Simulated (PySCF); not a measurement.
Gas-phase reaction: 5 SiHF → SiHF₃ + 2 Si + 2 SiH₂F

Energies from PySCF, thermal terms from the rigid-rotor harmonic-oscillator model, ideal gas at 1 bar. † marks an energy on the PBE0/def2-TZVP geometry and frequencies. MP2 and CCSD(T) freeze the core. Open shells (unrestricted): Si (multiplicity 3, electronic degeneracy 9), SiH₂F (multiplicity 2); the rest are closed-shell singlets. Spin-orbit splitting is ignored; it lowers the true energy and changes the entropy of Si. SiHF, SiH₂F: computed as isolated molecules; such fragments, hydroxides, amides, oligomers or adducts are transient or little studied in the gas. MP2 isn't extrapolated to the basis-set limit; its ΔH°(298 K) is 26.3 kJ in def2-SVP and 45.8 kJ in def2-TZVPP. CCSD(T) isn't extrapolated to the basis-set limit; its ΔH°(298 K) is 83.9 kJ in def2-SVP and 93.8 kJ in def2-TZVPP. The harmonic model lacks anharmonicity and excited electronic states, which grow with temperature; levels with a mode under 35 cm⁻¹ are left out.

ΔH° and ΔS° at 298 K: CCSD(T)/def2-TZVPP† 94 kJ, -80 J/K; HF/def2-TZVP† -152 kJ, -80 J/K; MP2/def2-SVP† 26 kJ, -80 J/K; MP2/def2-TZVPP† 46 kJ, -80 J/K.

Question: With the heat capacities included, give log10 K (1 bar) at 500, 1000, 1200, 1800, 2000 K from CCSD(T)/def2-TZVPP†, HF/def2-TZVP†, MP2/def2-SVP†, MP2/def2-TZVPP†.

Answer: 
```csv
T (K),CCSD(T)/def2-TZVPP†,HF/def2-TZVP†,MP2/def2-SVP†,MP2/def2-TZVPP†
500,-13.9,11.8,-6.9,-8.9
1000,-8.8,4.0,-5.3,-6.3
1200,-7.9,2.8,-5.0,-5.8
1800,-6.3,0.9,-4.3,-4.9
2000,-5.9,0.5,-4.2,-4.7
```
